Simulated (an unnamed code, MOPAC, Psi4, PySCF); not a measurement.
System: C₂H₂Cl₂, charge 0, multiplicity 1. SMILES: C=C(Cl)Cl
Coordinates optimised at B3LYP-D3(BJ)/def2-TZVP (unnamed code):
```xyz
6

C     -1.7321    -0.0381     0.2072
C     -0.4194    -0.0092     0.0502
Cl     0.5580    -1.4386     0.0439
Cl     0.4690     1.4611    -0.1668
H     -2.3035     0.8781     0.2047
H     -2.2465    -0.9781     0.3396
```

Wanted: size of the dipole moment, in D. Conventions: PM7 with its own dispersion and hydrogen-bond terms; no spin-orbit coupling; non-relativistic; six Cartesian d functions in 6-31G* and its kin unless marked 5d; 6-311+G** with 5d, 6d on Na to Ar in the unnamed code; no dispersion term unless named. First-principles rows: single points at B3LYP-D3(BJ) geometries (unnamed code). Semi-empirical rows: dipoles at the shared geometry.

Measured values: NIST CCCBDB, as tabulated in the package chemicals; dipoles are vibrational averages. 

Value to compare with, the measured value: 1.34 D.

| level | program | size of the dipole moment (D) | error |
|---|---|---|---|
| AM1 | MOPAC | 1.33 | -0.01 |
| PM6 | MOPAC | 1.31 | -0.03 |
| PM7 | MOPAC | 1.70 | 0.36 |
| PBE/STO-3G | unnamed code | 1.64 | 0.30 |
| PBE/3-21G | unnamed code | 1.64 | 0.30 |
| PBE/6-31G* | unnamed code | 1.38 | 0.04 |
| PBE/6-311+G** | unnamed code | 1.31 | -0.03 |
| BP86/6-31G* (5d) | PySCF | 1.38 | 0.04 |
| B3LYP/6-31G | unnamed code | 1.73 | 0.39 |
| B3LYP/6-31G* | unnamed code | 1.47 | 0.13 |
| B3LYP/6-31G** | unnamed code | 1.47 | 0.13 |
| B3LYP/cc-pVDZ | unnamed code | 1.27 | -0.07 |
| PBE0/6-311+G** | unnamed code | 1.45 | 0.11 |
| wB97X-D/6-31G* | Psi4 | 1.59 | 0.25 |

10 of the 14 habitual levels lie above the measured value; their mean absolute error is 0.16 D, the median 0.12.

The levels are drawn from those run, B3LYP/6-31G* more often than the rest, none by its result; left out are runs that failed, that the program found above a lower state of the same kind, or whose <S^2> lies over 0.5 above the pure value.
